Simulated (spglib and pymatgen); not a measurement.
Film: Sc2AlSi2, P4/mbm (No. 127), a = b = 6.5778 Å, c = 4.0148 Å, α = β = γ = 90.00°.

Substrate: GaN, P6₃mc (No. 186), a = b = 3.1889 Å, c = 5.1924 Å, α = β = 90.00°, γ = 120.00°; face (110).

Find a small coincidence cell for low-index faces of Sc2AlSi2 on GaN (110), and its misfit.

Several could match; the one computed here: lattice matching after Zur and McGill, cells up to 250 Å², about 3 % in length and 1 % in angle, strain as put on the film; geometry alone, chemistry at the interface ignored.

```tsv
film face	film meshes	substrate meshes	area (Å²)	side 1 (Å)	side 2 (Å)	angle (°)	strain 1 (%)	strain 2 (%)
(001)	none	–	–	–	–	–	–	–
(100)	none	–	–	–	–	–	–	–
(110)	6	8	229.4	12.21	19.10	79.8	-0.7	+2.9
(101)	none	–	–	–	–	–	–	–
```

GaN: The structure is the DFT-relaxed one (GGA, GGA+U or r2SCAN) of Materials Project entry mp-804.

Coordinates from mp-10676 of the Materials Project (computed, not measured). By spglib and pymatgen, symprec 0.01 Å.
